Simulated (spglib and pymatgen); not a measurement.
**HoAl₃ in Pm-3m**

Space group Pm-3m (No. 221); a = 4.2149 Å, b = 4.2149 Å, c = 4.2149 Å, α = 90.00°, β = 90.00°, γ = 90.00°

```tsv
atom	site	symmetry	x	y	z
Ho	1a	m-3m	0.0000	0.0000	0.0000
Al	3c	4/mm.m	0.0000	0.5000	0.5000
```

Q: What layers does a cut along (001) meet, and what is the surface unit cell?

A: Surface mesh 4.215 Å × 4.215 Å, angle 90.0°, area 17.77 Å². The stacking repeats (up to a lateral shift) every 4.215 Å. Layers (atoms within 0.1 Å grouped), per mesh:

```
layer  height (Å)  atoms  gap to next (Å)
-----  ----------  -----  ---------------
1            0.00    Al2             2.11
2            2.11  Al Ho             2.11
```

Structure: Materials Project mp-1877, relaxed with DFT. Worked out with spglib and pymatgen to 0.01 Å.
